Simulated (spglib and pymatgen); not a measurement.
# Er₂S₃ structure problem

Given:

```cif
data_Er8S12
_chemical_formula_sum 'Er8 S12'
_space_group_name_H-M_alt 'P 1'
_space_group_IT_number 1
_cell_length_a 10.90256
_cell_length_b 3.89084
_cell_length_c 11.15984
_cell_angle_alpha 90.000
_cell_angle_beta 108.862
_cell_angle_gamma 90.000
loop_
_space_group_symop_operation_xyz
  'x, y, z'
loop_
_atom_site_label
_atom_site_type_symbol
_atom_site_fract_x
_atom_site_fract_y
_atom_site_fract_z
_atom_site_occupancy
Er1 Er 0.33900 0.75000 0.91630 1
Er2 Er 0.66100 0.25000 0.08370 1
Er3 Er 0.45660 0.75000 0.31000 1
Er4 Er 0.54340 0.25000 0.69000 1
Er5 Er 0.81780 0.75000 0.49680 1
Er6 Er 0.18220 0.25000 0.50320 1
Er7 Er 0.06750 0.75000 0.16830 1
Er8 Er 0.93250 0.25000 0.83170 1
S1 S 0.38960 0.75000 0.53760 1
S2 S 0.61040 0.25000 0.46240 1
S3 S 0.69130 0.75000 0.24940 1
S4 S 0.30870 0.25000 0.75060 1
S5 S 0.02280 0.75000 0.38670 1
S6 S 0.97720 0.25000 0.61330 1
S7 S 0.58130 0.75000 0.90180 1
S8 S 0.41870 0.25000 0.09820 1
S9 S 0.24550 0.25000 0.27700 1
S10 S 0.75450 0.75000 0.72300 1
S11 S 0.89780 0.25000 0.06330 1
S12 S 0.10220 0.75000 0.93670 1
```

Reduce this cell to its standard setting and name the space group.

Monoclinic, point group 2/m, Pearson symbol mP20; the primitive cell holds 20 atoms. Sites, in one of the equivalent choices of origin:

Space group P2₁/m (No. 11); a = 10.903 Å, b = 3.891 Å, c = 11.160 Å, α = 90.00°, β = 108.86°, γ = 90.00°

| atom | site | symmetry | x | y | z |
|---|---|---|---|---|---|
| Er | 2e | m | 0.6610 | 0.2500 | 0.0837 |
| Er | 2e | m | 0.5434 | 0.2500 | 0.6900 |
| Er | 2e | m | 0.1822 | 0.2500 | 0.5032 |
| Er | 2e | m | 0.0675 | 0.7500 | 0.1683 |
| S | 2e | m | 0.6104 | 0.2500 | 0.4624 |
| S | 2e | m | 0.3087 | 0.2500 | 0.7506 |
| S | 2e | m | 0.0228 | 0.7500 | 0.3867 |
| S | 2e | m | 0.4187 | 0.2500 | 0.0982 |
| S | 2e | m | 0.2455 | 0.2500 | 0.2770 |
| S | 2e | m | 0.8978 | 0.2500 | 0.0633 |

Structure: Materials Project mp-9092, relaxed with DFT. (spglib and pymatgen; tolerance 0.01 Å.)
